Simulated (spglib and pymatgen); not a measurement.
```cif
data_Li2Pt
_chemical_formula_sum 'Li2 Pt1'
_space_group_name_H-M_alt 'P6/mmm'
_space_group_IT_number 191
_space_group_name_Hall '-P 6 2'
_cell_length_a 4.17213
_cell_length_b 4.17213
_cell_length_c 2.64255
_cell_angle_alpha 90.000
_cell_angle_beta 90.000
_cell_angle_gamma 120.000
loop_
_atom_site_label
_atom_site_type_symbol
_atom_site_symmetry_multiplicity
_atom_site_Wyckoff_symbol
_atom_site_fract_x
_atom_site_fract_y
_atom_site_fract_z
_atom_site_occupancy
Li1 Li 2 d 0.33333 0.66667 0.50000 1
Pt1 Pt 1 a 0.00000 0.00000 0.00000 1
```

Problem. Which lines does a powder of this crystal give with neutron radiation (λ = 1.5401 Å)?

Solution. Simulated powder pattern, neutron, λ = 1.5401 Å (kinematic, ideal powder, no thermal factors, coherent scattering alone; the 30 strongest lines at most, above 1 %, up to 2θ = 90°):

```tsv
2θ (°)	I/Imax (%)	hkl
24.61	100	(1 0 -1 0)
33.88	25	(0001)
42.33	33	(1 0 -1 1)
43.33	8.9	(1 1 -2 0)
50.46	27	(2 0 -2 0)
56.11	62	(1 1 -2 1)
62.17	17	(2 0 -2 1)
68.65	34	(2 1 -3 0)
71.30	1.4	(0002)
76.71	29	(1 0 -1 2)
78.80	26	(2 1 -3 1)
79.49	3.6	(3 0 -3 0)
87.24	6.6	(1 1 -2 2)
89.28	34	(3 0 -3 1)
```

Structure: Materials Project mp-2170, relaxed with DFT. Analysis: spglib and pymatgen, 0.01 Å.
